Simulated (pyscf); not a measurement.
Cl–SnH₃ + SnH₄ -> H₃Sn–SnH₃ + hydrogen chloride (HCl) (four-centre exchange; singlet surface; Cl–Sn, H–Sn broken, Sn–Sn, Cl–H formed). PySCF, gas phase, ωB97X-D3(BJ)/def2-SVP geometries. Energies in kcal/mol from the separated reactants.

```tsv
level	barrier	reaction energy
ωB97X-D3(BJ)/def2-TZVP	(withheld)	(withheld)
r²SCAN/def2-TZVP	39.8	+7.0
B3LYP-D3(BJ)/def2-TZVP	41.7	+6.8
PBE0-D3(BJ)/def2-TZVP	39.5	+5.4
M06-2X/def2-TZVP	(withheld)	+12.2
ωB97M-D3(BJ)/def2-TZVP	46.9	+7.4
```

Complete the blanks.


- ωB97X-D3(BJ)/def2-TZVP, barrier: 41.8
- ωB97X-D3(BJ)/def2-TZVP, reaction energy: +3.5
- M06-2X/def2-TZVP, barrier: 45.3

The functionals in the table span 7.4 kcal/mol in this barrier, from PBE0-D3(BJ) to ωB97M-D3(BJ)/def2-TZVP. At the saddle there is also a short H–Sn contact that neither side keeps. This is the saddle that the search found; another between the same sides may lie lower. Elements past Kr carry the def2 core potentials, without spin-orbit coupling.
